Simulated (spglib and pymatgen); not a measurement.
Space group I-43m (No. 217); a = b = c = 8.9993 Å, α = β = γ = 90.00°

```
atom  site  symmetry       x       y       z
----  ----  --------  ------  ------  ------
Zn      8c       .3m  0.1067  0.1067  0.1067
Zn     24g       ..m  0.0416  0.3095  0.3095
Zn     12e      2.mm  0.0000  0.0000  0.3558
Rh      8c       .3m  0.3275  0.3275  0.3275
```

Primitive lattice vectors (Å):
```
-4.4997   4.4997   4.4997
 4.4997  -4.4997   4.4997
 4.4997   4.4997  -4.4997
```

Problem. Give the reciprocal lattice vectors (with 2π) and the volume of the Brillouin zone.

Solution. rows in 1/Å:
```
0.0000  0.6982  0.6982
0.6982  0.0000  0.6982
0.6982  0.6982  0.0000
```

Zone volume 0.6807 Å⁻³.

Problem. How many irreducible k-points remain of a Γ-centred 7×7×7 mesh, with time reversal?

Solution. 20 of 343.

Problem. Which high-symmetry points and path would a band plot use?

Solution. This is not unique; one that fits is the path of Hinuma et al. (seekpath, lattice type cI1): Γ–H, H–N, N–Γ, Γ–P, P–H, P–N.

```csv
point,k1,k2,k3
Γ,0.0000,0.0000,0.0000
H,0.5000,-0.5000,0.5000
N,0.0000,0.0000,0.5000
P,0.2500,0.2500,0.2500
```

Coordinates from mp-13448 of the Materials Project (computed, not measured). Analysis: spglib and pymatgen, 0.01 Å.
